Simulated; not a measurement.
**Convergence series on SnAs3 (P1, 4 atoms in the cell)**

```
SnAs3
1.0
   -1.98142     1.98142     5.66151
    1.98142    -1.98142     5.66151
    1.98142     1.98142    -5.66151
Sn As
1 3
Direct
  0.00157   0.00331   0.00407
  0.74891   0.24397   0.49553
  0.25285   0.75570   0.50670
  0.49668   0.49702   0.99370
```

Computed with PBEsol, default PAW files made with PBE (plane waves).

The starting cell comes from a database of computed structures (which also holds hypothetical and non-ambient phases and stackings), without a prior relaxation at this level. Its atoms were displaced at random from the sites of space group no. 139. In the base run, with a pressure of about -3 GPa the cell is away from its equilibrium volume at this level. The program's pressure includes its estimate of the finite-basis (Pulay) stress.

Held fixed: kpoints.mp_grid.grid = 6 6 8; hamiltonian.xc = pbesol; hamiltonian.pseudopotentials = {kind: paw} (the program's default PAW files); scf.occupations.method = cold; scf.occupations.width = 0.02 Ry.

ΔF is the free energy per atom less that of the last row (61.7 Ry).

The first pressure column holds the program's estimate of the finite-basis (Pulay) stress, which hides part of the cutoff error; the other is without it.

```csv
basis.ecutwfc,ΔF (meV/atom),pressure (GPa),largest force (eV/Å),pressure at a fixed set of plane waves (GPa),plane waves,iterations,rough core time (s)
12.5 Ry,13558.3,1.79,0.351,-384.27,429,9,20
15.4 Ry,3311.3,-2.90,0.169,-129.62,609,8,20
18.4 Ry,627.4,-3.27,0.193,-36.56,811,7,20
21.7 Ry,___,-3.02,0.181,-8.36,1019,7,20
24.6 Ry,___,-3.22,0.178,-3.92,1249,7,30
27.9 Ry,1.99,-3.25,0.181,-3.32,1461,7,40
30.9 Ry,1.05,-3.26,0.181,-3.29,1743,7,50
35.6 Ry,0.38,-3.26,0.181,-3.28,2141,7,50
40.1 Ry,0.17,-3.27,0.181,-3.27,2549,7,60
46.3 Ry,0.05,-3.27,0.181,-3.27,3187,7,40
54 Ry,0.01,-3.27,0.181,-3.27,4073,7,50
61.7 Ry,0.00,-3.27,0.181,-3.27,4867,7,80
```

Q: Complete the blanks.

A: 
- 21.7 Ry, ΔF (meV/atom): 72.7
- 24.6 Ry, ΔF (meV/atom): 9.2

Keys are those of the program.
